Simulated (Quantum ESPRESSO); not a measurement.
# Refining one setting for In₂Si₂O₇ (P1, 22 atoms in the cell)

```xyz
22
Lattice="0.0000 4.7734 4.7734 4.7734 0.0000 4.7734 4.7734 4.7734 0.0000" Properties=species:S:1:pos:R:3 pbc="T T T"
In     5.9538     5.9727     5.9782
In     5.9678     3.5688     3.5618
In     3.5694     3.5909     5.9420
In     3.5513     5.9821     3.5882
Si     1.2021     1.1860     1.1971
Si     1.2041     3.5857     3.5270
Si     3.6067     3.5653     1.2095
Si     3.5604     1.1942     3.6019
O      4.7774     4.7738     1.9048
O      2.3903     2.3756     4.2781
O      4.8103     4.7253     7.6645
O      2.3630     2.3921     0.4893
O      1.8436     4.7774     4.7653
O      4.2817     2.3803     2.3908
O      7.6735     4.7836     4.7291
O      0.5067     2.3780     2.4184
O      4.7729     1.8532     4.7815
O      2.3922     4.2611     2.3638
O      4.7724     7.6981     4.7839
O      2.4118     0.5279     2.4116
O      4.7506     4.7821     4.7873
O      7.1729     7.1810     7.1613
```

Computed with PBEsol, GBRV 1.5 ultrasoft (PBESOL) pseudopotentials (plane waves; Quantum ESPRESSO).

The starting cell comes from a database of computed structures (which also holds hypothetical and non-ambient phases and stackings), without a prior relaxation at this level. Its atoms were displaced at random from the sites of space group no. 227. In the base run, with a pressure of about -8 GPa the cell is away from its equilibrium volume at this level. In the base run, forces exceed 1 eV/Å. The shifted mesh does not hold Γ, so a gap read on it misses any band edge there.

Held fixed: ecutwfc = 40 Ry; occupations = smearing; smearing = gaussian; degauss = 0.000734986 Ry; potentials = {In: in_pbesol_v1.4.uspp.F.UPF, Si: si_pbesol_v1.uspp.F.UPF, O: o_pbesol_v1.2.uspp.F.UPF}; K_POINTS = automatic 3 3 3 1 1 1; conv_thr = 1e-09 Ry.

ΔF is the free energy per atom less that of the last row (200 Ry).

The series runs over ecutrho = 80 Ry; 120 Ry; 160 Ry; 200 Ry.

Task: From which setting on does the largest force stay within 0.005 eV/Å of the last one?

Result: From ecutrho = 120 Ry on; the one before it is off by 0.0070 eV/Å. The value it settles on is 1.379 eV/Å at this level of theory and with the other settings as held.

Task: From which setting on does the energy stay within 2 meV/atom of the last one?

Result: From ecutrho = 120 Ry on; the one before it is off by 12 meV/atom.

| ecutrho | ΔF (meV/atom) | pressure (GPa) | largest force (eV/Å) | gap on the mesh (eV) |
|---|---|---|---|---|
| 80 Ry | -12.3 | -6.52 | 1.372 | 2.179 |
| 120 Ry | -1.33 | -7.67 | 1.380 | 2.172 |
| 160 Ry | -0.11 | -7.76 | 1.378 | 2.170 |
| 200 Ry | 0.00 | -7.74 | 1.379 | 2.170 |

The gap is read on the k-point mesh of the run and can differ from the gap over the whole zone at this level.
